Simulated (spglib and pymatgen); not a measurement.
Simulated powder pattern, Cu Kα1, λ = 1.54056 Å (kinematic, ideal powder, no thermal factors, no anomalous dispersion; the 14 strongest lines at most, above 1 %, up to 2θ = 90°):

```csv
2θ (°),I/Imax (%)
21.58,25
30.47,48
30.68,100
30.84,99
30.92,49
43.97,52
44.14,28
54.29,16
54.38,18
54.59,21
54.75,21
55.04,23
63.89,15
64.24,15
```

**Question.** Which structure gives this pattern?
A. SrCu3(RuO3)4, Im-3 (No. 204), a = b = c = 7.5381 Å, α = β = γ = 90.00°
B. Sr2TbRuO6, P2₁/c (No. 14), a = 5.8229 Å, b = 5.8971 Å, c = 10.0766 Å, α = γ = 90.00°, β = 124.88°
C. Sr2YbTaO6, P2₁/c (No. 14), a = 5.8468 Å, b = 5.9630 Å, c = 10.1655 Å, α = γ = 90.00°, β = 125.09°
D. Sr2YbRuO6, P2₁/c (No. 14), a = 5.7790 Å, b = 5.8620 Å, c = 9.9988 Å, α = γ = 90.00°, β = 124.91°

**Answer.** D, Sr2YbRuO6, P2₁/c (No. 14), a = 5.7790 Å, b = 5.8620 Å, c = 9.9988 Å, α = γ = 90.00°, β = 124.91°

Other candidates: SrCu3(RuO3)4, DFT-relaxed, Materials Project mp-636476; Sr2TbRuO6, DFT-relaxed, Materials Project mp-6068; Sr2YbTaO6, DFT-relaxed, Materials Project mp-1105266.

The structure is the DFT-relaxed one (GGA, GGA+U or r2SCAN) of Materials Project entry mp-555510. Worked out with spglib and pymatgen to 0.01 Å.
